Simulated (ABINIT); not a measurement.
## Ba2HN (R-3m): how ε∞ follows the gap

The empty bands of Ba2HN (R-3m) are shifted up rigidly by Δ, and ε∞ along x is computed for each shift. x, y and z are the Cartesian axes of the input cell.

Symmetry: R-3m, No. 166, trigonal system. The conventional cell has a = 4.026 Å, b = 4.026 Å, c = 20.493 Å, α = 90.00°, β = 90.00°, γ = 120.00°. Ba on site c has 3 N at 2.77 Å and 3 H at 3.01 Å as nearest neighbours. N on site b has 6 Ba at 2.77 Å as nearest neighbours. H on site a is surrounded by 6 Ba at 3.01 Å.

Method: ABINIT 10.8.3, PBE, independent particles, k-mesh 10×10×10, Lorentzian half width 0.04 eV.

Launch of the response step: `optic optic.abi`. The series took 22.8 min in all, its band step included, on 4 threads of Intel(R) Xeon(R) Processor @ 2.70GHz, with other jobs on the host.

```tsv
Δ (eV)	ε∞ along x
0.00	?
0.40	6.688
0.80	6.210
1.20	5.819
1.60	5.493
2.00	5.214
```

With one effective transition at E₀ and fixed dipole strength, ε∞ − 1 = A/(E₀ + Δ), so 1/(ε∞ − 1) is linear in Δ.

Working, on the rows shown:

| x = Δ (eV) | y = 1/(ε∞ − 1) |
| --- | --- |
| 0.4 | 0.175809 |
| 0.8 | 0.191939 |
| 1.2 | 0.207512 |
| 1.6 | 0.222568 |
| 2 | 0.237304 |

Means: x̄ = 1.2, ȳ = 0.20703. Σ(x − x̄)(y − ȳ) = 0.06145, Σ(x − x̄)² = 1.6. Slope = 0.06145 / 1.6 = 0.03841; intercept = ȳ − slope · x̄ = 0.16094. Turned back into ε∞ along x, the line misses the rows shown by at most 0.016.

Q: What does the fit predict for the withheld row, and how well does it do?

A: At x = 0 the line gives y = 0.16094, that is 7.213. The run gave 7.293, so the extrapolation is off by 0.08, 4 % of the range in the table.

Refitted with all rows, the slope is 0.03913 and the intercept 0.15988. These give E₀ = intercept/slope = 4.1 eV, far above the least direct gap of 1.37 eV: most of the screening comes from transitions well over the edge. Over the first step ε∞ falls by 21 % per eV. Excitons are left out and so are local fields; PBE gaps are as a rule too small. The values come from a sum over the points of one k-mesh and carry its error, which grows as the direct gap shrinks. Spin-orbit coupling is left out.

[Logs are printed without paths, hosts, clocks, repeated set-up lines and the standing remarks that a program may print on its own settings, such as how far it seeks lower states.]
